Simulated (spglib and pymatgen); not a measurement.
# K$_{2}$TaCl$_{6}$ in Fm-3m

```cif
data_Cl24K8Ta4
_chemical_formula_sum 'K8 Ta4 Cl24'
_space_group_name_H-M_alt 'Fm-3m'
_space_group_IT_number 225
_space_group_name_Hall '-F 4 2 3'
_cell_length_a 9.87578
_cell_length_b 9.87578
_cell_length_c 9.87578
_cell_angle_alpha 90.000
_cell_angle_beta 90.000
_cell_angle_gamma 90.000
loop_
_atom_site_label
_atom_site_type_symbol
_atom_site_symmetry_multiplicity
_atom_site_Wyckoff_symbol
_atom_site_fract_x
_atom_site_fract_y
_atom_site_fract_z
_atom_site_occupancy
K1 K 8 c 0.25000 0.25000 0.25000 1
Ta1 Ta 4 a 0.00000 0.00000 0.00000 1
Cl1 Cl 24 e 0.00000 0.00000 0.24370 1
```

Question: Do the factor-group analysis of the Γ-point phonons.

Answer: Point group m-3m, 9 atoms in the primitive cell, 27 modes. Γ = A1g + Eg + T1g + 2T2g + 4T1u + T2u. Acoustic: T1u. IR active: 3T1u. Raman active: A1g + Eg + 2T2g. Silent: T1g + T2u. (Labels as in phonopy's character tables, standard setting.)

Structure: Materials Project mp-31363, relaxed with DFT. By spglib and pymatgen, symprec 0.01 Å.
